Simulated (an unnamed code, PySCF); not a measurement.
This unnamed-code input computes a r2SCAN/def2-TZVPD energy:

Input for the unnamed code:
```yaml
crystal:
  periodic: [false, false, false]
  atoms:
    - {symbol: N, position_ang: [0.00000000, 0.00000000, 0.00000000]}
    - {symbol: O, position_ang: [0.00000000, 0.00000000, 1.11537460]}
    - {symbol: O, position_ang: [-0.00000000, -0.00000000, -1.11537460]}
basis:
  gaussian:
    orbitals: def2-TZVPD
hamiltonian:
  xc: {name: r2SCAN}
total_charge: 1
output: {forces: true}
```

Problem. Write an input for the same energy in PySCF and say what it gives.

Solution. 
```python
from pyscf import gto, scf, dft

mol = gto.M(
    atom='''
    N     0.00000000    0.00000000    0.00000000
    O     0.00000000    0.00000000    1.11537460
    O    -0.00000000   -0.00000000   -1.11537460
    ''',
    basis='def2-tzvpd',
    charge=1,
    spin=0,
    verbose=4,
)

mf = dft.RKS(mol, xc='r2scan').density_fit(auxbasis='def2-universal-jkfit')
mf.grids.level = 4
mf.conv_tol = 1e-9
mf.max_cycle = 100
mf.max_memory = 1500
mf.kernel()
if not mf.converged:
    mf = mf.newton()
    mf.kernel(mf.make_rdm1())
mf.analyze()
```
It gives -204.72804 Eh, and the unnamed code -204.72801 Eh, a difference of 0.03 mEh, from the treatment of integrals and grids.

It need not be the lowest isomer of its formula.
